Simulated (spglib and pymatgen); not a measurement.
Simulated powder pattern, Cu Kα, λ = 1.54184 Å (kinematic, ideal powder, no thermal factors, no anomalous dispersion; the 14 strongest lines at most, above 1 %, up to 2θ = 90°):

```
2θ (°)  I/Imax (%)
------  ----------
7.96            27
26.20          100
29.36          9.1
31.19           26
35.23           20
39.46           42
42.01           26
47.99           19
49.24          6.9
59.00          9.3
63.81           16
64.85           18
71.57          7.3
73.32          9.8
```

**Question.** To which candidate does the pattern belong?
A. LaTeCl, P4/nmm, origin choice 1 (No. 129), a = b = 4.5552 Å, c = 8.3201 Å, α = β = γ = 90.00°
B. La2TeI2, R-3m, hexagonal axes (No. 166), a = b = 4.5669 Å, c = 33.3111 Å, α = β = 90.00°, γ = 120.00°
C. LaSbTe, Pnma (No. 62), a = 19.4652 Å, b = 4.4107 Å, c = 4.4540 Å, α = β = γ = 90.00°
D. TaTe4I, P-1 (No. 2), a = 6.7723 Å, b = 8.0793 Å, c = 8.9191 Å, α = 113.80°, β = 102.01°, γ = 101.08°

**Answer.** B, La2TeI2, R-3m, hexagonal axes (No. 166), a = b = 4.5669 Å, c = 33.3111 Å, α = β = 90.00°, γ = 120.00°

Other candidates: TaTe4I, DFT-relaxed, Materials Project mp-28691; LaTeCl, DFT-relaxed, Materials Project mp-1018752; LaSbTe, DFT-relaxed, Materials Project mp-1185210.

Coordinates from mp-543029 of the Materials Project (computed, not measured). By spglib and pymatgen, symprec 0.01 Å.
